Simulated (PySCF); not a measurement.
# A small calculation by hand: chemical shift, span and skew from a shielding tensor

C₄H₇BO, SMILES CC1=CB(O)C1. Atoms are numbered in the order given.

```xyz
13

C      0.0657    -2.3877     0.0000
C      0.0760    -0.9024     0.0000
C      1.0912     0.0032     0.0000
B      0.0190     1.1244     0.0000
O     -0.0269     2.4729     0.0000
C     -1.1410     0.0180     0.0000
H     -0.4806    -2.7630    -0.8818
H     -0.4806    -2.7630     0.8818
H      1.0787    -2.8141     0.0000
H      2.1673    -0.1914     0.0000
H      0.8499     2.8712     0.0000
H     -1.7828    -0.0655    -0.8942
H     -1.7828    -0.0655     0.8942
```
Charge 0, spin multiplicity 1.

The structure is a stationary point at PBE0-D3(BJ)/def2-SVP. This is a generated structure with no PubChem entry under its InChIKey; it may be hypothetical. The values are those of a single conformer.

GIAO shieldings from KT2/pcSseg-1 run with PySCF, non-relativistic, no solvent. The symmetric part of the tensor of C2 has the principal values -123.5, -15.7, 151.1 ppm. The same nucleus in TMS has σ = 185.1 ppm at this level (PySCF, at its B3LYP-D3(BJ)/def2-TZVP geometry).

Problem. Work out the isotropic shielding, the ¹³C shift against TMS, the span and the skew.

Solution. 
σ(iso) = (σ11 + σ22 + σ33)/3 = 4.0 ppm. δ = σ(ref) − σ(iso) = 185.1 − (4.0) = 181.1 ppm.
Span Ω = σ33 − σ11 = 274.6 ppm. Skew κ = 3(σ(iso) − σ22)/Ω = 0.21. Tumbling in solution averages the tensor to δ; in a static solid the shielding alone would spread this spin-1/2 line over Ω.
